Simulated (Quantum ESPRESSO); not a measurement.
# Al2Te2, 1 layer, stepped through biaxial strain, part 5 of 7

Aim: how the results for Al2Te2, 1 layer change with biaxial strain.

Quantum ESPRESSO 7.5; plane-wave DFT, PBE, GBRV ultrasoft pseudopotentials.

So far. Step 3 (Relaxing the ions, -4 %): The relaxation lowers the energy by 11 meV an atom. Step 6 (Bands along a path, -4 %): Along this path the valence top lies at Γ and the conduction bottom at K.

## 7. Relaxing the ions, -3 %

m1.relax.in

```
&control
  prefix = 'm1.relax'
  outdir = './out'
  pseudo_dir = './pseudo'
  nstep = 40
  forc_conv_thr = 0.0003
  calculation = 'relax'
  tstress = .true.
/
&system
  ibrav = 0
  nat = 4
  ntyp = 2
  ecutwfc = 50
  ecutrho = 250
  occupations = 'smearing'
  smearing = 'fd'
  degauss = 0.002
/
&electrons
  conv_thr = 1e-09
  mixing_beta = 0.4
  electron_maxstep = 120
  mixing_mode = 'plain'
/
&ions
/
ATOMIC_SPECIES
  Te  127.6000  te_pbe_v1.uspp.F.UPF
  Al  26.9815  al_pbe_v1.uspp.F.UPF
CELL_PARAMETERS angstrom
  3.98773452828000 0.00000000000000 0.00000000000000
  -1.99386726414000 3.45347940559000 0.00000000000000
  0.00000000000000 0.00000000000000 19.69683879100000
ATOMIC_POSITIONS crystal
  Te  0.333333333300 0.666666666700 0.369573593700
  Al  0.000000000000 0.000000000000 0.434755107100
  Al  0.000000000000 0.000000000000 0.565244892900
  Te  0.333333333300 0.666666666700 0.630426406300
K_POINTS automatic
  12 12 1 0 0 0
```

Launch:

```sh
$ OMP_NUM_THREADS=1 mpirun -n 4 pw.x -nk 4 -in m1.relax.in > m1.relax.out
```

The log of the run:

```text
[banner, memory and clock lines left out]
Program PWSCF v.7.5 starts
[...]
Message from routine setup:
[...]
number of electrons       =        18.00
     number of Kohn-Sham states=           13
     kinetic-energy cutoff     =      50.0000  Ry
     charge density cutoff     =     250.0000  Ry
[...]
number of k points=    19  Fermi-Dirac smearing, width (Ry)=  0.0020
[...]
Dense  grid:   121909 G-vectors     FFT dimensions: (  40,  40, 192)
[...]
negative rho (up, down):  1.150E-04 0.000E+00
     Starting wfcs are   16 randomized atomic wfcs
[...]
negative rho (up, down):  8.673E-05 0.000E+00
[...]
estimated scf accuracy    <       0.06839549 Ry
[...]
negative rho (up, down):  8.209E-05 0.000E+00
[...]
estimated scf accuracy    <       0.02065698 Ry
[...]
negative rho (up, down):  8.322E-05 0.000E+00
[...]
estimated scf accuracy    <       0.00562305 Ry
[...]
negative rho (up, down):  8.454E-05 0.000E+00
[...]
estimated scf accuracy    <       0.00024582 Ry
[...]
negative rho (up, down):  8.698E-05 0.000E+00
[...]
estimated scf accuracy    <       0.00003304 Ry
[...]
negative rho (up, down):  8.926E-05 0.000E+00
[...]
estimated scf accuracy    <       0.00001103 Ry
[...]
negative rho (up, down):  8.950E-05 0.000E+00
[...]
estimated scf accuracy    <       0.00000479 Ry
[...]
negative rho (up, down):  9.001E-05 0.000E+00
[...]
estimated scf accuracy    <       0.00000007 Ry
[...]
negative rho (up, down):  9.038E-05 0.000E+00
[...]
estimated scf accuracy    <       0.00000019 Ry
[...]
negative rho (up, down):  9.057E-05 0.000E+00
[...]
estimated scf accuracy    <          1.5E-09 Ry
[...]
negative rho (up, down):  9.087E-05 0.000E+00
[...]
the Fermi energy is    -0.1123 ev
!    total energy              =     -66.51943655 Ry
     estimated scf accuracy    <          1.5E-10 Ry
     smearing contrib. (-TS)   =      -0.00000000 Ry
     internal energy E=F+TS    =     -66.51943655 Ry
[...]
one-electron contribution =    -173.56705261 Ry
     hartree contribution      =      90.72797850 Ry
     xc contribution           =     -37.43736206 Ry
     ewald contribution        =      53.75699962 Ry
     convergence has been achieved in  11 iterations
     negative rho (up, down):  9.087E-05 0.000E+00
[...]
Total force =     0.031736     Total SCF correction =     0.000013
[...]
negative rho (up, down):  9.087E-05 0.000E+00
[...]
negative rho (up, down):  9.607E-05 0.000E+00
[...]
negative rho (up, down):  9.350E-05 0.000E+00
[...]
estimated scf accuracy    <       0.00002583 Ry
[...]
negative rho (up, down):  9.269E-05 0.000E+00
[...]
estimated scf accuracy    <       0.00000674 Ry
[...]
negative rho (up, down):  9.269E-05 0.000E+00
[...]
estimated scf accuracy    <       0.00000263 Ry
[...]
negative rho (up, down):  9.283E-05 0.000E+00
[...]
estimated scf accuracy    <       0.00000020 Ry
[...]
negative rho (up, down):  9.299E-05 0.000E+00
[...]
estimated scf accuracy    <       0.00000002 Ry
[...]
negative rho (up, down):  9.313E-05 0.000E+00
[...]
estimated scf accuracy    <          2.6E-09 Ry
[...]
negative rho (up, down):  9.334E-05 0.000E+00
[...]
the Fermi energy is    -0.0988 ev
!    total energy              =     -66.52023944 Ry
     estimated scf accuracy    <          1.1E-10 Ry
     smearing contrib. (-TS)   =      -0.00000000 Ry
     internal energy E=F+TS    =     -66.52023944 Ry
[...]
one-electron contribution =    -173.03811587 Ry
     hartree contribution      =      90.47051641 Ry
     xc contribution           =     -37.42845633 Ry
     ewald contribution        =      53.47581636 Ry
     convergence has been achieved in   7 iterations
     negative rho (up, down):  9.334E-05 0.000E+00
[...]
Total force =     0.019236     Total SCF correction =     0.000003
[...]
negative rho (up, down):  9.334E-05 0.000E+00
[...]
negative rho (up, down):  9.602E-05 0.000E+00
[...]
negative rho (up, down):  9.396E-05 0.000E+00
[...]
estimated scf accuracy    <       0.00002394 Ry
[...]
negative rho (up, down):  9.352E-05 0.000E+00
[...]
estimated scf accuracy    <       0.00000545 Ry
[...]
negative rho (up, down):  9.330E-05 0.000E+00
[...]
estimated scf accuracy    <       0.00000245 Ry
[...]
negative rho (up, down):  9.322E-05 0.000E+00
[...]
estimated scf accuracy    <       0.00000018 Ry
[...]
negative rho (up, down):  9.323E-05 0.000E+00
[...]
estimated scf accuracy    <       0.00000001 Ry
[...]
negative rho (up, down):  9.328E-05 0.000E+00
[...]
estimated scf accuracy    <          2.3E-09 Ry
[...]
negative rho (up, down):  9.330E-05 0.000E+00
[...]
estimated scf accuracy    <          1.6E-10 Ry
[...]
negative rho (up, down):  9.336E-05 0.000E+00
[...]
the Fermi energy is    -0.0892 ev
!    total energy              =     -66.52065804 Ry
     estimated scf accuracy    <          5.2E-11 Ry
     smearing contrib. (-TS)   =      -0.00000000 Ry
     internal energy E=F+TS    =     -66.52065804 Ry
[...]
one-electron contribution =    -172.41409323 Ry
     hartree contribution      =      90.16492589 Ry
     xc contribution           =     -37.41946999 Ry
     ewald contribution        =      53.14797929 Ry
     convergence has been achieved in   8 iterations
     negative rho (up, down):  9.336E-05 0.000E+00
[...]
Total force =     0.010216     Total SCF correction =     0.000017
[...]
negative rho (up, down):  9.336E-05 0.000E+00
[...]
negative rho (up, down):  9.762E-05 0.000E+00
[...]
negative rho (up, down):  9.476E-05 0.000E+00
[...]
estimated scf accuracy    <       0.00002499 Ry
[...]
negative rho (up, down):  9.361E-05 0.000E+00
[...]
estimated scf accuracy    <       0.00000556 Ry
[...]
negative rho (up, down):  9.296E-05 0.000E+00
[...]
estimated scf accuracy    <       0.00000253 Ry
[...]
negative rho (up, down):  9.265E-05 0.000E+00
[...]
estimated scf accuracy    <       0.00000018 Ry
[...]
negative rho (up, down):  9.253E-05 0.000E+00
[...]
estimated scf accuracy    <       0.00000001 Ry
[...]
negative rho (up, down):  9.249E-05 0.000E+00
[...]
estimated scf accuracy    <          8.4E-10 Ry
[...]
negative rho (up, down):  9.247E-05 0.000E+00
[...]
estimated scf accuracy    <          2.5E-10 Ry
[...]
negative rho (up, down):  9.246E-05 0.000E+00
[...]
estimated scf accuracy    <          5.4E-09 Ry
[...]
negative rho (up, down):  9.249E-05 0.000E+00
[...]
estimated scf accuracy    <          7.4E-09 Ry
[...]
negative rho (up, down):  9.244E-05 0.000E+00
[...]
estimated scf accuracy    <          1.7E-10 Ry
[...]
negative rho (up, down):  9.241E-05 0.000E+00
[...]
estimated scf accuracy    <          8.9E-11 Ry
[...]
negative rho (up, down):  9.239E-05 0.000E+00
[...]
estimated scf accuracy    <          3.7E-11 Ry
[...]
negative rho (up, down):  9.237E-05 0.000E+00
[...]
the Fermi energy is    -0.0870 ev
!    total energy              =     -66.52094732 Ry
     estimated scf accuracy    <          2.6E-12 Ry
     smearing contrib. (-TS)   =      -0.00000000 Ry
     internal energy E=F+TS    =     -66.52094732 Ry
[...]
one-electron contribution =    -171.07304389 Ry
     hartree contribution      =      89.50263815 Ry
     xc contribution           =     -37.40483229 Ry
     ewald contribution        =      52.45429070 Ry
     convergence has been achieved in  10 iterations
     negative rho (up, down):  9.237E-05 0.000E+00
[...]
Total force =     0.008819     Total SCF correction =     0.000004
[...]
negative rho (up, down):  9.237E-05 0.000E+00
[...]
negative rho (up, down):  9.823E-05 0.000E+00
[...]
negative rho (up, down):  9.539E-05 0.000E+00
[...]
estimated scf accuracy    <       0.00001797 Ry
[...]
negative rho (up, down):  9.404E-05 0.000E+00
[...]
estimated scf accuracy    <       0.00001335 Ry
[...]
negative rho (up, down):  9.317E-05 0.000E+00
[...]
estimated scf accuracy    <       0.00000088 Ry
[...]
negative rho (up, down):  9.274E-05 0.000E+00
[...]
estimated scf accuracy    <       0.00000015 Ry
[...]
negative rho (up, down):  9.252E-05 0.000E+00
[...]
estimated scf accuracy    <          5.9E-09 Ry
[...]
negative rho (up, down):  9.240E-05 0.000E+00
[...]
estimated scf accuracy    <          7.8E-09 Ry
[...]
negative rho (up, down):  9.233E-05 0.000E+00
[...]
estimated scf accuracy    <          4.3E-10 Ry
[...]
negative rho (up, down):  9.229E-05 0.000E+00
[...]
estimated scf accuracy    <          1.4E-10 Ry
[...]
negative rho (up, down):  9.226E-05 0.000E+00
[...]
estimated scf accuracy    <          2.5E-11 Ry
[...]
negative rho (up, down):  9.222E-05 0.000E+00
[...]
the Fermi energy is    -0.0929 ev
!    total energy              =     -66.52106096 Ry
     estimated scf accuracy    <          1.1E-13 Ry
     smearing contrib. (-TS)   =      -0.00000000 Ry
     internal energy E=F+TS    =     -66.52106096 Ry
[...]
one-electron contribution =    -170.42702736 Ry
     hartree contribution      =      89.18137526 Ry
     xc contribution           =     -37.39963749 Ry
     ewald contribution        =      52.12422863 Ry
     convergence has been achieved in  10 iterations
     negative rho (up, down):  9.222E-05 0.000E+00
[...]
Total force =     0.007495     Total SCF correction =     0.000000
[...]
negative rho (up, down):  9.222E-05 0.000E+00
[...]
negative rho (up, down):  1.029E-04 0.000E+00
[...]
negative rho (up, down):  9.658E-05 0.000E+00
[...]
estimated scf accuracy    <       0.00003505 Ry
[...]
negative rho (up, down):  9.373E-05 0.000E+00
[...]
estimated scf accuracy    <       0.00001912 Ry
[...]
negative rho (up, down):  9.179E-05 0.000E+00
[...]
estimated scf accuracy    <       0.00000264 Ry
[...]
negative rho (up, down):  9.093E-05 0.000E+00
[...]
estimated scf accuracy    <       0.00000016 Ry
[...]
negative rho (up, down):  9.054E-05 0.000E+00
[...]
estimated scf accuracy    <       0.00000001 Ry
[...]
negative rho (up, down):  9.033E-05 0.000E+00
[...]
estimated scf accuracy    <          1.7E-09 Ry
[...]
negative rho (up, down):  9.021E-05 0.000E+00
[...]
estimated scf accuracy    <          1.1E-10 Ry
[...]
negative rho (up, down):  9.015E-05 0.000E+00
[...]
estimated scf accuracy    <          3.1E-11 Ry
[...]
negative rho (up, down):  9.011E-05 0.000E+00
[...]
estimated scf accuracy    <          1.5E-11 Ry
[...]
negative rho (up, down):  9.005E-05 0.000E+00
[...]
the Fermi energy is    -0.1058 ev
!    total energy              =     -66.52117739 Ry
     estimated scf accuracy    <          2.0E-12 Ry
     smearing contrib. (-TS)   =      -0.00000000 Ry
     internal energy E=F+TS    =     -66.52117739 Ry
[...]
one-electron contribution =    -169.42424864 Ry
     hartree contribution      =      88.68150077 Ry
     xc contribution           =     -37.39264635 Ry
     ewald contribution        =      51.61421682 Ry
     convergence has been achieved in  10 iterations
     negative rho (up, down):  9.005E-05 0.000E+00
[...]
Total force =     0.003333     Total SCF correction =     0.000002
[...]
negative rho (up, down):  9.005E-05 0.000E+00
[...]
negative rho (up, down):  9.135E-05 0.000E+00
[...]
negative rho (up, down):  9.036E-05 0.000E+00
[...]
estimated scf accuracy    <       0.00000169 Ry
[...]
negative rho (up, down):  8.980E-05 0.000E+00
[...]
estimated scf accuracy    <       0.00000123 Ry
[...]
negative rho (up, down):  8.949E-05 0.000E+00
[...]
estimated scf accuracy    <       0.00000016 Ry
[...]
negative rho (up, down):  8.930E-05 0.000E+00
[...]
estimated scf accuracy    <       0.00000001 Ry
[...]
negative rho (up, down):  8.919E-05 0.000E+00
[...]
estimated scf accuracy    <          5.8E-10 Ry
[...]
negative rho (up, down):  8.912E-05 0.000E+00
[...]
estimated scf accuracy    <          2.1E-09 Ry
[...]
negative rho (up, down):  8.908E-05 0.000E+00
[...]
estimated scf accuracy    <          9.9E-11 Ry
[...]
negative rho (up, down):  8.902E-05 0.000E+00
[...]
the Fermi energy is    -0.1106 ev
!    total energy              =     -66.52119038 Ry
     estimated scf accuracy    <          3.9E-12 Ry
     smearing contrib. (-TS)   =      -0.00000000 Ry
     internal energy E=F+TS    =     -66.52119038 Ry
[...]
one-electron contribution =    -169.23402514 Ry
     hartree contribution      =      88.58594610 Ry
     xc contribution           =     -37.39196049 Ry
     ewald contribution        =      51.51884915 Ry
     convergence has been achieved in   8 iterations
     negative rho (up, down):  8.902E-05 0.000E+00
[...]
Total force =     0.000940     Total SCF correction =     0.000005
[...]
negative rho (up, down):  8.902E-05 0.000E+00
[...]
negative rho (up, down):  8.889E-05 0.000E+00
[...]
negative rho (up, down):  8.886E-05 0.000E+00
[...]
estimated scf accuracy    <       0.00000010 Ry
[...]
negative rho (up, down):  8.883E-05 0.000E+00
[...]
estimated scf accuracy    <       0.00000005 Ry
[...]
negative rho (up, down):  8.887E-05 0.000E+00
[...]
estimated scf accuracy    <          9.3E-09 Ry
[...]
negative rho (up, down):  8.887E-05 0.000E+00
[...]
estimated scf accuracy    <          8.4E-10 Ry
[...]
negative rho (up, down):  8.886E-05 0.000E+00
[...]
estimated scf accuracy    <          1.7E-10 Ry
[...]
negative rho (up, down):  8.884E-05 0.000E+00
[...]
the Fermi energy is    -0.1114 ev
!    total energy              =     -66.52119138 Ry
     estimated scf accuracy    <          4.8E-12 Ry
     smearing contrib. (-TS)   =      -0.00000000 Ry
     internal energy E=F+TS    =     -66.52119138 Ry
[...]
one-electron contribution =    -169.26330750 Ry
     hartree contribution      =      88.60015424 Ry
     xc contribution           =     -37.39248743 Ry
     ewald contribution        =      51.53444932 Ry
     convergence has been achieved in   6 iterations
     negative rho (up, down):  8.884E-05 0.000E+00
[...]
Total force =     0.000133     Total SCF correction =     0.000003
[...]
negative rho (up, down):  8.884E-05 0.000E+00
[...]
```

Run time: 2.6 min. Hardware: 4 MPI ranks of Arm Neoverse V1, shared host; peak memory 0.72 GiB; 10 min of CPU time.

Step by step:

```csv
step,energy less that of the first step (eV),largest force (eV/Å)
1,0.0000,0.4186
2,-0.0109,0.2976
3,-0.0166,0.1857
4,-0.0192,0.1334
5,-0.0206,0.1548
6,-0.0221,0.1358
7,-0.0237,0.0582
8,-0.0239,0.0144
9,-0.0239,0.0020
```

The atoms that moved most (Å):

```csv
atom,dx,dy,dz,length
Te1,0.000,0.000,-0.058,0.058
Te4,0.000,0.000,0.058,0.058
```

The relaxed structure:

```xyz
4
Lattice="3.9877 0.0000 0.0000 -1.9939 3.4535 0.0000 0.0000 0.0000 19.6968" Properties=species:S:1:pos:R:3
Te    0.0000    2.3023    7.2215
Al    0.0000    0.0000    8.5628
Al    0.0000    0.0000   11.1341
Te    0.0000    2.3023   12.4753
```

The relaxation lowers the energy by 6 meV an atom.

This step gave:

| Quantity | Value |
| --- | --- |
| free energy | -905.0669 eV |
| Fermi energy | -0.1114 eV |

## 8. SCF with pw.x, -3 %

m1.scf.in

```
&control
  prefix = 'm1.scf'
  outdir = './out'
  pseudo_dir = './pseudo'
  calculation = 'scf'
  tprnfor = .true.
/
&system
  ibrav = 0
  nat = 4
  ntyp = 2
  ecutwfc = 40
  ecutrho = 200
  occupations = 'smearing'
  smearing = 'fd'
  degauss = 0.002
  nbnd = 13
/
&electrons
  conv_thr = 1e-09
  mixing_beta = 0.4
  electron_maxstep = 120
  mixing_mode = 'plain'
/
ATOMIC_SPECIES
  Te  127.6000  te_pbe_v1.uspp.F.UPF
  Al  26.9815  al_pbe_v1.uspp.F.UPF
CELL_PARAMETERS angstrom
  3.98773452828000 0.00000000000000 0.00000000000000
  -1.99386726414000 3.45347940559000 0.00000000000000
  0.00000000000000 0.00000000000000 19.69683879100000
ATOMIC_POSITIONS crystal
  Te  0.333333333300 0.666666666700 0.366633772800
  Al  0.000000000000 0.000000000000 0.434728038400
  Al  0.000000000000 0.000000000000 0.565271961600
  Te  0.333333333300 0.666666666700 0.633366227200
K_POINTS automatic
  12 12 1 0 0 0
```

Launch:

```sh
$ OMP_NUM_THREADS=1 mpirun -n 4 pw.x -nk 4 -in m1.scf.in > m1.scf.out
```

The log of the run:

```text
[banner, memory and clock lines left out]
Program PWSCF v.7.5 starts
[...]
Message from routine setup:
[...]
number of electrons       =        18.00
     number of Kohn-Sham states=           13
     kinetic-energy cutoff     =      40.0000  Ry
     charge density cutoff     =     200.0000  Ry
[...]
number of k points=    19  Fermi-Dirac smearing, width (Ry)=  0.0020
[...]
Dense  grid:    87203 G-vectors     FFT dimensions: (  36,  36, 180)
[...]
negative rho (up, down):  1.181E-04 0.000E+00
     Starting wfcs are   16 randomized atomic wfcs
[...]
negative rho (up, down):  1.287E-04 0.000E+00
[...]
estimated scf accuracy    <       0.06515200 Ry
[...]
negative rho (up, down):  1.368E-04 0.000E+00
[...]
estimated scf accuracy    <       0.01954048 Ry
[...]
negative rho (up, down):  1.442E-04 0.000E+00
[...]
estimated scf accuracy    <       0.00551226 Ry
[...]
negative rho (up, down):  1.392E-04 0.000E+00
[...]
estimated scf accuracy    <       0.00035001 Ry
[...]
negative rho (up, down):  1.480E-04 0.000E+00
[...]
estimated scf accuracy    <       0.00001824 Ry
[...]
negative rho (up, down):  1.491E-04 0.000E+00
[...]
estimated scf accuracy    <       0.00000216 Ry
[...]
negative rho (up, down):  1.492E-04 0.000E+00
[...]
estimated scf accuracy    <       0.00000163 Ry
[...]
negative rho (up, down):  1.500E-04 0.000E+00
[...]
estimated scf accuracy    <       0.00000125 Ry
[...]
negative rho (up, down):  1.501E-04 0.000E+00
[...]
estimated scf accuracy    <       0.00000001 Ry
[...]
negative rho (up, down):  1.503E-04 0.000E+00
[...]
estimated scf accuracy    <          4.2E-09 Ry
[...]
negative rho (up, down):  1.504E-04 0.000E+00
[...]
estimated scf accuracy    <          1.9E-09 Ry
[...]
negative rho (up, down):  1.505E-04 0.000E+00
[...]
the Fermi energy is    -0.1117 ev
!    total energy              =     -66.52116316 Ry
     estimated scf accuracy    <          1.6E-10 Ry
     smearing contrib. (-TS)   =      -0.00000000 Ry
     internal energy E=F+TS    =     -66.52116316 Ry
[...]
one-electron contribution =    -169.26315864 Ry
     hartree contribution      =      88.60003115 Ry
     xc contribution           =     -37.39248497 Ry
     ewald contribution        =      51.53444930 Ry
     convergence has been achieved in  12 iterations
     negative rho (up, down):  1.505E-04 0.000E+00
[...]
Total force =     0.000140     Total SCF correction =     0.000023
[...]
```

The job ended after 13 s (4 MPI ranks; peak memory 0.51 GiB; 53 s of CPU time).

Read from the output:

| Property | Result |
| --- | --- |
| free energy | -905.0665 eV |
| Fermi energy | -0.1117 eV |
| valence top, on the run's zero | -1.191 eV |
| conduction bottom, on the run's zero | 0.6570 eV |
| gap by band count | 1.848 eV |

(Part 5 of 7 ends here.)

[Logs are printed without paths, hosts, clocks, repeated set-up lines and the standing remarks that a program may print on its own settings, such as how far it seeks lower states.]

[Hosts, paths, dates, database ids (printed as entryN), source tags and the programs' standing remarks are cut or masked in the printed files.]

[Maps of the electrostatic potential energy from the unnamed code leave out the sawtooth potential of an applied field or a dipole correction, so their vacuum need not be flat; planar profiles and work functions include it.]
